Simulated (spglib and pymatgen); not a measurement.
# TbGaNi₄: one structure

Space group P6/mmm (No. 191); a = b = 8.515 Å, c = 3.982 Å, α = β = 90.00°, γ = 120.00°

| atom | site | symmetry | x | y | z |
|---|---|---|---|---|---|
| Tb | 1a | 6/mmm | 0.0000 | 0.0000 | 0.0000 |
| Tb | 2d | -6m2 | 0.3333 | 0.6667 | 0.5000 |
| Ga | 3f | mmm | 0.0000 | 0.5000 | 0.0000 |
| Ni | 6l | mm2 | 0.1802 | 0.3603 | 0.0000 |
| Ni | 6k | m2m | 0.3060 | 0.3060 | 0.5000 |

Question: List the spots of the zero-order Laue zone for the beam along [110].

Answer: one of each Friedel pair, out to 0.74 1/Å (kinematic intensities, thin crystal, no double diffraction; above 0.5 % of the strongest):

| hkl | g (1/Å) | d (Å) | I (%) |
|---|---|---|---|
| 001 | 0.251 | 3.982 | 0.9 |
| 1 -1 1 | 0.285 | 3.504 | 3.5 |
| 1 -1 -1 | 0.285 | 3.504 | 3.5 |
| 2 -2 1 | 0.370 | 2.706 | 9.5 |
| 2 -2 -1 | 0.370 | 2.706 | 9.5 |
| 3 -3 0 | 0.407 | 2.458 | 21 |
| 3 -3 1 | 0.478 | 2.092 | 28 |
| 3 -3 -1 | 0.478 | 2.092 | 28 |
| 002 | 0.502 | 1.991 | 100 |
| 4 -4 0 | 0.542 | 1.844 | 2.0 |
| 3 -3 2 | 0.646 | 1.547 | 9.5 |
| 3 -3 -2 | 0.646 | 1.547 | 9.5 |
| 5 -5 1 | 0.723 | 1.383 | 8.7 |
| 5 -5 -1 | 0.723 | 1.383 | 8.7 |
| 4 -4 2 | 0.739 | 1.353 | 1.1 |
| 4 -4 -2 | 0.739 | 1.353 | 1.1 |

The structure is the DFT-relaxed one (GGA, GGA+U or r2SCAN) of Materials Project entry mp-1208350. (spglib and pymatgen; tolerance 0.01 Å.)
